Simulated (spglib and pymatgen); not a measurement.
Space group Fd-3m, origin choice 1 (No. 227); a = b = c = 10.7461 Å, α = β = γ = 90.00°

```tsv
atom	site	symmetry	x	y	z
Al	48f	2.mm	0.0000	0.0000	0.3002
Fe	32e	.3m	0.3399	0.3399	0.3399
Si	16c	.-3m	0.1250	0.1250	0.1250
```

### Question
List the spots of the zero-order Laue zone for the beam along [112].

### Answer
one of each Friedel pair, out to 0.55 1/Å (kinematic intensities, thin crystal, no double diffraction; above 0.5 % of the strongest):

```json
[
 {"hkl": "1 1 -1", "g (1/Å)": "0.161", "d (Å)": "6.204", "I (%)": "22"},
 {"hkl": "2 2 -2", "g (1/Å)": "0.322", "d (Å)": "3.102", "I (%)": "20"},
 {"hkl": "3 3 -3", "g (1/Å)": "0.484", "d (Å)": "2.068", "I (%)": "87"},
 {"hkl": "4 -4 0", "g (1/Å)": "0.526", "d (Å)": "1.900", "I (%)": "100"},
 {"hkl": "5 1 -3", "g (1/Å)": "0.551", "d (Å)": "1.816", "I (%)": "3.9"},
 {"hkl": "5 -3 -1", "g (1/Å)": "0.551", "d (Å)": "1.816", "I (%)": "3.9"},
 {"hkl": "3 -5 1", "g (1/Å)": "0.551", "d (Å)": "1.816", "I (%)": "3.9"},
 {"hkl": "1 5 -3", "g (1/Å)": "0.551", "d (Å)": "1.816", "I (%)": "3.9"}
]
```

Structure: Materials Project mp-1190708, relaxed with DFT. Worked out with spglib and pymatgen to 0.01 Å.
